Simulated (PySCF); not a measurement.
Gas-phase reaction: 4 Si + CS₂ → Si₂C + 2 SiS

Method: PySCF energies plus ideal-gas RRHO corrections (1 bar). 'Table' is the NASA 1993 thermochemical table (part measured, part estimated). S°(298 K) at PBE0/def2-TZVP differs from the NASA 1993 table for Si₂C (+23 J/mol/K); whether the harmonic model or the table's entry is off was not settled. † marks an energy on the PBE0/def2-TZVP geometry and frequencies. MP2 and CCSD(T) freeze the core. Open shells (unrestricted): Si (multiplicity 3, electronic degeneracy 9); the rest are closed-shell singlets. Spin-orbit splitting is ignored; it lowers the true energy and changes the entropy of Si. B3LYP is the form with VWN-RPA correlation. For this reaction the table lies outside the span of B3LYP, CCSD(T), M06-2X, MP2, PBE0, r2SCAN, ωB97M-V, ωB97X-V in their largest bases here; which side is off was not settled. MP2 isn't extrapolated to the basis-set limit; its ΔH°(298 K) is -1007.5 kJ in def2-SVP and -1088.2 kJ in def2-TZVPP. CCSD(T) isn't extrapolated to the basis-set limit; its ΔH°(298 K) is -998.4 kJ in def2-SVP and -1067.9 kJ in def2-TZVPP. The harmonic model lacks anharmonicity and excited electronic states, which grow with temperature; levels with a mode under 35 cm⁻¹ are left out. The table's entry may be an old estimate for Si₂C, SiS (not checked at source). Warning, large T1 diagnostic: SiS (CCSD(T)/def2-TZVPP†).

| level | ΔH°(298 K), kJ | minus table | ΔG°(1000 K), kJ |
|---|---|---|---|
| table | -1169.4 | - | -941.1 |
| B3LYP/def2-TZVP† | -1074.2 | 95.2 | -866.2 |
| CCSD(T)/def2-TZVPP† | -1067.9 | 101.5 | -859.9 |
| MP2/def2-TZVPP† | -1088.2 | 81.2 | -880.2 |
| PBE/def2-TZVP† | -1093.2 | 76.2 | -885.2 |
| PBE0/def2-QZVP† | -1066.9 | 102.5 | -858.9 |
| PBE0/def2-SVP† | -1042.8 | 126.6 | -834.7 |
| r2SCAN/def2-TZVP† | -1071.8 | 97.6 | -863.7 |
| ωB97X-V/def2-TZVP† | -1111.8 | 57.6 | -903.7 |
